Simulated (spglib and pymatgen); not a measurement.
**PmBr3 structure problem**

A powder of PmBr3 is hexagonal.

Simulated powder pattern, Cu Kα, λ = 1.54184 Å (kinematic, ideal powder, no thermal factors, no anomalous dispersion; the 18 strongest lines at most, above 1 %, up to 2θ = 90°):

```json
[
 {"2θ (°)": "10.21", "I/Imax (%)": "91"},
 {"2θ (°)": "17.74", "I/Imax (%)": "32"},
 {"2θ (°)": "20.51", "I/Imax (%)": "55"},
 {"2θ (°)": "30.99", "I/Imax (%)": "100"},
 {"2θ (°)": "35.92", "I/Imax (%)": "22"},
 {"2θ (°)": "35.93", "I/Imax (%)": "35"},
 {"2θ (°)": "37.44", "I/Imax (%)": "17"},
 {"2θ (°)": "38.92", "I/Imax (%)": "28"},
 {"2θ (°)": "44.38", "I/Imax (%)": "28"},
 {"2θ (°)": "45.66", "I/Imax (%)": "13"},
 {"2θ (°)": "46.94", "I/Imax (%)": "10"},
 {"2θ (°)": "48.15", "I/Imax (%)": "22"},
 {"2θ (°)": "51.73", "I/Imax (%)": "9.1"},
 {"2θ (°)": "55.10", "I/Imax (%)": "15"},
 {"2θ (°)": "60.49", "I/Imax (%)": "9.4"},
 {"2θ (°)": "64.57", "I/Imax (%)": "20"},
 {"2θ (°)": "75.23", "I/Imax (%)": "12"},
 {"2θ (°)": "81.71", "I/Imax (%)": "17"}
]
```

Problem. Index the lines and give the lattice centring and cell parameters.

Solution. Centring P, a = b = 10.0002 Å, c = 3.8713 Å, α = β = 90.00°, γ = 120.00°. Lines: 10.21° (1 0 -1 0), 17.74° (1 1 -2 0), 20.51° (2 0 -2 0), 30.99° (2 0 -2 1), 35.92° (2 2 -4 0), 35.93° (2 1 -3 1), 37.44° (3 1 -4 0), 38.92° (3 0 -3 1), 44.38° (3 1 -4 1), 45.66° (3 2 -5 0), 46.94° (0002), 48.15° (4 0 -4 1)+(4 1 -5 0), 51.73° (2 0 -2 2), 55.10° (3 3 -6 0), 60.49° (2 2 -4 2), 64.57° (5 1 -6 1)+(6 0 -6 0), 75.23° (3 3 -6 2), 81.71° (5 3 -8 1)+(7 0 -7 1). The structure behind the pattern has space group P6₃/mmc (No. 194); the lines alone need not fix it.

Structure: Materials Project mp-862986, relaxed with DFT. Analysis: spglib and pymatgen, 0.01 Å.
